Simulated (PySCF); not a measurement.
Gas-phase reaction: 3 CH₂CHF + 3 CH₃ → 3 CH₂F + 2 C₃H₆ (propylene)

Energies from PySCF (xtb for GFN2), thermal terms from the rigid-rotor harmonic-oscillator model, ideal gas at 1 bar. † marks an energy on the PBE0/def2-TZVP geometry and frequencies; other levels use their own. Open shells (unrestricted): CH₃ (multiplicity 2), CH₂F (multiplicity 2); the rest are closed-shell singlets. GFN2 has no spin-polarisation term. CH₂F: computed as isolated molecules; such fragments, hydroxides, amides, oligomers or adducts are transient or little studied in the gas. The harmonic model lacks anharmonicity and excited electronic states, which grow with temperature; levels with a mode under 35 cm⁻¹ are left out. Internal rotation in C₃H₆ (propylene) is treated as a harmonic vibration of one conformer, which makes the entropy rough.

ΔH° and ΔS° at 298 K: BLYP/def2-TZVP† -44 kJ, -103 J/K; GFN2-xTB -161 kJ, -94 J/K; M06-2X/def2-TZVP† -72 kJ, -103 J/K; PBE0/def2-TZVP -80 kJ, -103 J/K; ωB97M-V/def2-TZVP† -68 kJ, -103 J/K.

Task: With the heat capacities included, give log10 K (1 bar) at 800, 1000, 1200, 1400, 1800 K from BLYP/def2-TZVP†, GFN2-xTB, M06-2X/def2-TZVP†, PBE0/def2-TZVP, ωB97M-V/def2-TZVP†.

Result: 
| T (K) | BLYP/def2-TZVP† | GFN2-xTB | M06-2X/def2-TZVP† | PBE0/def2-TZVP | ωB97M-V/def2-TZVP† |
|---|---|---|---|---|---|
| 800 | -2.7 | 5.4 | -1.0 | -0.4 | -1.2 |
| 1000 | -3.4 | 3.2 | -1.9 | -1.5 | -2.2 |
| 1200 | -3.8 | 1.8 | -2.6 | -2.2 | -2.8 |
| 1400 | -4.0 | 0.8 | -3.0 | -2.7 | -3.2 |
| 1800 | -4.4 | -0.5 | -3.6 | -3.3 | -3.7 |
